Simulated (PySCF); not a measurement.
Gas-phase reaction: 3 AlCl2NH2 + 3 H2 ⇌ 2 AlCl3.NH3 + AlH3.NH3

Computed with PySCF (xtb for GFN2) and rigid-rotor harmonic-oscillator thermochemistry at 1 bar. † marks an energy on the PBE0/def2-TZVP geometry and frequencies; other levels use their own. MP2 freezes the core. All species are closed-shell singlets. Adducts (AlCl3.NH3, AlH3.NH3) have no counterpoise correction, and HF, PBE, BLYP, B3LYP and PBE0 lack dispersion. AlCl2NH2, AlH3.NH3: computed as isolated molecules; such fragments, hydroxides, amides, oligomers or adducts are transient or little studied in the gas. MP2 isn't extrapolated to the basis-set limit; its ΔH°(298 K) is -194.9 kJ in def2-SVP and -129.1 kJ in def2-TZVPP. The harmonic model lacks anharmonicity and excited electronic states, which grow with temperature; levels with a mode under 35 cm⁻¹ are left out. Soft modes under 120 cm⁻¹ make the harmonic entropy rough for AlCl3.NH3.

ΔH° and ΔS° at 298 K: BLYP/def2-TZVP† -67 kJ, -346 J/K; GFN2-xTB -165 kJ, -327 J/K; HF/def2-TZVP† -143 kJ, -346 J/K; M06-2X/def2-TZVP† -119 kJ, -346 J/K; MP2/def2-TZVPP† -129 kJ, -346 J/K; PBE0/def2-TZVP -155 kJ, -346 J/K.

Task: With the heat capacities included, give log10 K (1 bar) at 600, 1400, 1600, 1800, 2000 K from BLYP/def2-TZVP†, GFN2-xTB, HF/def2-TZVP†, M06-2X/def2-TZVP†, MP2/def2-TZVPP†, PBE0/def2-TZVP.

Result: 
| T (K) | BLYP/def2-TZVP† | GFN2-xTB | HF/def2-TZVP† | M06-2X/def2-TZVP† | MP2/def2-TZVPP† | PBE0/def2-TZVP |
|---|---|---|---|---|---|---|
| 600 | -12.6 | -3.0 | -6.0 | -8.1 | -7.2 | -5.0 |
| 1400 | -16.4 | -11.4 | -13.6 | -14.5 | -14.1 | -13.1 |
| 1600 | -16.7 | -12.1 | -14.2 | -15.0 | -14.7 | -13.8 |
| 1800 | -16.9 | -12.6 | -14.7 | -15.4 | -15.1 | -14.4 |
| 2000 | -17.1 | -13.0 | -15.1 | -15.7 | -15.4 | -14.8 |
